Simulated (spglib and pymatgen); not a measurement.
# Rb$_{2}$SbBr$_{6}$: one structure

```cif
data_Br24Rb8Sb4
_chemical_formula_sum 'Rb8 Sb4 Br24'
_space_group_name_H-M_alt 'Fm-3m'
_space_group_IT_number 225
_space_group_name_Hall '-F 4 2 3'
_cell_length_a 10.75877
_cell_length_b 10.75877
_cell_length_c 10.75877
_cell_angle_alpha 90.000
_cell_angle_beta 90.000
_cell_angle_gamma 90.000
loop_
_atom_site_label
_atom_site_type_symbol
_atom_site_symmetry_multiplicity
_atom_site_Wyckoff_symbol
_atom_site_fract_x
_atom_site_fract_y
_atom_site_fract_z
_atom_site_occupancy
Rb1 Rb 8 c 0.25000 0.25000 0.25000 1
Sb1 Sb 4 b 0.50000 0.50000 0.50000 1
Br1 Br 24 e 0.00000 0.00000 0.25020 1
```

Question: Which lines does a powder of this crystal give with neutron radiation (λ = 1.5401 Å)?

Answer: Simulated powder pattern, neutron, λ = 1.5401 Å (kinematic, ideal powder, no thermal factors, coherent scattering alone; the 30 strongest lines at most, above 1 %, up to 2θ = 90°):

```json
[
 {"2θ (°)": "14.24", "I/Imax (%)": "5.1", "hkl": "(111)"},
 {"2θ (°)": "16.46", "I/Imax (%)": "2.2", "hkl": "(200)"},
 {"2θ (°)": "23.36", "I/Imax (%)": "3.5", "hkl": "(220)"},
 {"2θ (°)": "27.46", "I/Imax (%)": "4.1", "hkl": "(311)"},
 {"2θ (°)": "28.71", "I/Imax (%)": "100", "hkl": "(222)"},
 {"2θ (°)": "33.27", "I/Imax (%)": "85", "hkl": "(400)"},
 {"2θ (°)": "36.36", "I/Imax (%)": "2.4", "hkl": "(331)"},
 {"2θ (°)": "37.34", "I/Imax (%)": "1.9", "hkl": "(420)"},
 {"2θ (°)": "41.05", "I/Imax (%)": "2.4", "hkl": "(422)"},
 {"2θ (°)": "43.67", "I/Imax (%)": "2.4", "hkl": "(511)+(333)"},
 {"2θ (°)": "47.77", "I/Imax (%)": "90", "hkl": "(440)"},
 {"2θ (°)": "50.10", "I/Imax (%)": "2.9", "hkl": "(531)"},
 {"2θ (°)": "50.86", "I/Imax (%)": "1.4", "hkl": "(442)+(600)"},
 {"2θ (°)": "53.83", "I/Imax (%)": "1.5", "hkl": "(620)"},
 {"2θ (°)": "55.98", "I/Imax (%)": "1.2", "hkl": "(533)"},
 {"2θ (°)": "56.69", "I/Imax (%)": "90", "hkl": "(622)"},
 {"2θ (°)": "59.46", "I/Imax (%)": "42", "hkl": "(444)"},
 {"2θ (°)": "61.48", "I/Imax (%)": "2.1", "hkl": "(551)+(711)"},
 {"2θ (°)": "64.77", "I/Imax (%)": "2.3", "hkl": "(642)"},
 {"2θ (°)": "66.70", "I/Imax (%)": "2.6", "hkl": "(731)+(553)"},
 {"2θ (°)": "69.86", "I/Imax (%)": "25", "hkl": "(800)"},
 {"2θ (°)": "72.34", "I/Imax (%)": "1.3", "hkl": "(644)+(820)"},
 {"2θ (°)": "74.79", "I/Imax (%)": "1.4", "hkl": "(822)+(660)"},
 {"2θ (°)": "76.61", "I/Imax (%)": "1.8", "hkl": "(751)+(555)"},
 {"2θ (°)": "77.21", "I/Imax (%)": "59", "hkl": "(662)"},
 {"2θ (°)": "79.61", "I/Imax (%)": "85", "hkl": "(840)"},
 {"2θ (°)": "81.40", "I/Imax (%)": "2.1", "hkl": "(753)+(911)"},
 {"2θ (°)": "81.99", "I/Imax (%)": "1.1", "hkl": "(842)"},
 {"2θ (°)": "86.12", "I/Imax (%)": "1.4", "hkl": "(931)"},
 {"2θ (°)": "89.06", "I/Imax (%)": "77", "hkl": "(844)"}
]
```

The structure is the DFT-relaxed one (GGA, GGA+U or r2SCAN) of Materials Project entry mp-866668. (spglib and pymatgen; tolerance 0.01 Å.)
